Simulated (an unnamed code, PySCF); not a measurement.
CH7FN2Si2, SMILES N[Si@H]1NC[Si@H]1F. Atoms are numbered in the order given.

```xyz
13

N      1.7306    -1.7590    -0.1917
Si     0.1618    -1.1138    -0.4954
N     -0.8699    -0.9802     0.9082
C     -1.3284     0.4017     1.1364
Si    -0.4313     1.1595    -0.3794
F      0.7236     2.2441     0.0509
H      2.1950    -2.3668    -0.8576
H      2.3811    -1.3302     0.4582
H     -0.3307    -1.9494    -1.6346
H     -1.1843    -1.7037     1.5499
H     -0.9845     0.8259     2.0995
H     -2.4289     0.5143     1.0970
H     -1.3118     1.8733    -1.3512
```
Charge 0, spin multiplicity 1.

Geometry optimised at B3LYP-D3(BJ)/def2-SVP. The structure was generated by enumeration; whether it is a known compound was not checked. The values are those of a single conformer.

Two levels are set side by side: PBE-D3(BJ)/def2-SVP (unnamed code) and B3LYP-D3(BJ)/def2-SVP (unnamed code). Each level has its own optimised geometry; the coordinates shown are those of the second. Frequencies come from the Hessian of PySCF at each geometry. Differences are taken from unrounded values.

```
quantity                            B3LYP-D3(BJ)  PBE-D3(BJ)  PBE-D3(BJ) minus B3LYP-D3(BJ)
----------------------------------  ------------  ----------  -----------------------------
mean bond length (Å)                       1.470       1.479                          0.009
bond N1–Si2 (Å)                            1.723       1.735                          0.012
bond Si2–N3 (Å)                            1.747       1.757                          0.010
bond Si2–Si5 (Å)                           2.352       2.361                          0.008
bond N3–C4 (Å)                             1.474       1.473                         -0.001
bond C4–Si5 (Å)                            1.917       1.924                          0.006
bond Si5–F6 (Å)                            1.642       1.653                          0.012
bond N1–H7 (Å)                             1.014       1.022                          0.008
bond N1–H8 (Å)                             1.015       1.022                          0.008
bond Si2–H9 (Å)                            1.496       1.511                          0.015
bond N3–H10 (Å)                            1.017       1.025                          0.008
bond C4–H11 (Å)                            1.107       1.116                          0.009
bond C4–H12 (Å)                            1.107       1.116                          0.009
bond Si5–H13 (Å)                           1.493       1.508                          0.015
highest harmonic wavenumber (cm⁻¹)          3677        3598                            -78
mean harmonic wavenumber (cm⁻¹)             1203        1171                            -32
zero-point energy (kcal/mol)               56.76       55.23                          -1.53
```

Exact exchange shortens and stiffens bonds; PBE has none. Differences between two approximate levels are no errors against the true value.
